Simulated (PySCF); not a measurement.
Gas-phase reaction: 5 SiF₂ + 2 CCl₃F = 3 SiF₄ + 2 SiCl + C₂Cl₄

Method: PySCF energies plus ideal-gas RRHO corrections (1 bar). Table values come from the NASA 1993 polynomials. After a fit of one offset per element over all species, the range-separated, M06-2X, PBE0/def2-QZVP and CCSD(T)/def2-TZVPP enthalpies, where run, lie to one side of the table for SiF₂ (-43 kJ/mol), SiCl (-55 kJ/mol): a fault of the table's entry, another state or a shared error of the levels is possible; this was not checked at source. † marks an energy on the PBE0/def2-TZVP geometry and frequencies. Open shells (unrestricted): SiCl (multiplicity 2); the rest are closed-shell singlets. Spin-orbit splitting is ignored; it lowers the true energy and changes the entropy of SiCl. For this reaction the table lies outside the span of B3LYP, CCSD(T), M06-2X, MP2, PBE0, r2SCAN, ωB97M-V, ωB97X-V in their largest bases here; which side is off was not settled. The table's entry may be an old estimate for SiF₂, CCl₃F, SiCl, C₂Cl₄ (not checked at source).

PBE0/def2-QZVP† gives ΔH°(298 K) = -804.8 kJ.

**Question.** What does HF/def2-TZVP† give, and where does the table lie?

**Answer.** HF/def2-TZVP†: -988.2 kJ. Table: -951.3 kJ.
